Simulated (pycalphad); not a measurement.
Computed with pycalphad from the COST 507 light-alloy database (1999), at 1 atm. These are 1990s assessments: newer ones move some temperatures and phases. Phase fractions are per mole of atoms. Kinetics are ignored, which matters at the lower temperatures.

### Question
Give the equilibrium state of Ti-66.54Mo (wt.%) at 277 °C.

### Answer
bcc, fraction 0.840, with 74.5 Mo wt.%; hcp, fraction 0.160, with 0.13 Mo wt.%.

### Question
Give the equilibrium state of Ti-66.54Mo (wt.%) at 2152 °C.

### Answer
liquid, fraction 0.702, with 62.8 Mo wt.%; bcc, fraction 0.298, with 74.6 Mo wt.%.
